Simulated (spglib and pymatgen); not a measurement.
Space group P6₃/mmc (No. 194); a = 6.2497 Å, b = 6.2497 Å, c = 5.8855 Å, α = 90.00°, β = 90.00°, γ = 120.00°

| atom | site | symmetry | x | y | z |
|---|---|---|---|---|---|
| Ce | 2c | -6m2 | 0.3333 | 0.6667 | 0.2500 |
| Ti | 2a | -3m. | 0.0000 | 0.0000 | 0.0000 |
| Ge | 6h | mm2 | 0.3958 | 0.1979 | 0.2500 |

### Question
How many optical modes are there at Γ, of which symmetry, and which show in IR and Raman spectra?

### Answer
Point group 6/mmm, 10 atoms in the primitive cell, 30 modes. Γ = A1g + A2g + 2B1g + E1g + 3E2g + 3A2u + B1u + 2B2u + 4E1u + 2E2u. Acoustic: A2u + E1u. IR active: 2A2u + 3E1u. Raman active: A1g + E1g + 3E2g. Silent: A2g + 2B1g + B1u + 2B2u + 2E2u. (Labels as in phonopy's character tables, standard setting.)

### Question
Can this crystal be polar, piezoelectric or chiral, and how many independent tensor components has it?

### Answer
Point group: 6/mmm
Centre of inversion: yes
Chiral (Sohncke) group: no
Spontaneous polarisation: forbidden
Dielectric tensor: 2 independent; non-zero ε11, ε22, ε33
Piezoelectric tensor: all zero
Elastic tensor: 5 independent; non-zero C11, C12, C13, C22, C23, C33, C44, C55, C66

(Cartesian frame: a along x, b in the xy plane; Voigt indices.)

The structure is the DFT-relaxed one (GGA, GGA+U or r2SCAN) of Materials Project entry mp-1205531. By spglib and pymatgen, symprec 0.01 Å.
